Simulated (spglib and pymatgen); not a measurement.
```cif
data_Al8Er8Fe8
_chemical_formula_sum 'Er8 Al8 Fe8'
_space_group_name_H-M_alt 'Amm2'
_space_group_IT_number 38
_space_group_name_Hall 'A 2 -2'
_cell_length_a 8.71620
_cell_length_b 5.36650
_cell_length_c 9.17020
_cell_angle_alpha 90.000
_cell_angle_beta 90.000
_cell_angle_gamma 90.000
loop_
_atom_site_label
_atom_site_type_symbol
_atom_site_symmetry_multiplicity
_atom_site_Wyckoff_symbol
_atom_site_fract_x
_atom_site_fract_y
_atom_site_fract_z
_atom_site_occupancy
Er1 Er 4 c 0.30426 0.00000 0.66631 1
Er2 Er 4 c 0.17617 0.00000 0.33117 1
Al1 Al 4 c 0.23692 0.00000 0.00440 1
Al2 Al 4 e 0.50000 0.24685 0.41296 1
Fe1 Fe 2 b 0.50000 0.50000 0.66514 1
Fe2 Fe 4 d 0.00000 0.26663 0.08892 1
Fe3 Fe 2 a 0.00000 0.00000 0.82717 1
```

**Question.** Decompose the zone-centre vibrations into irreducible representations and say which are IR or Raman active.

**Answer.** Point group mm2, 12 atoms in the primitive cell, 36 modes. Γ = 12A1 + 5A2 + 10B1 + 9B2. Acoustic: A1 + B1 + B2. IR active: 11A1 + 9B1 + 8B2. Raman active: 11A1 + 5A2 + 9B1 + 8B2. Silent: none. (Labels as in phonopy's character tables, standard setting.)

The structure is the DFT-relaxed one (GGA, GGA+U or r2SCAN) of Materials Project entry mp-1225649. (spglib and pymatgen; tolerance 0.01 Å.)
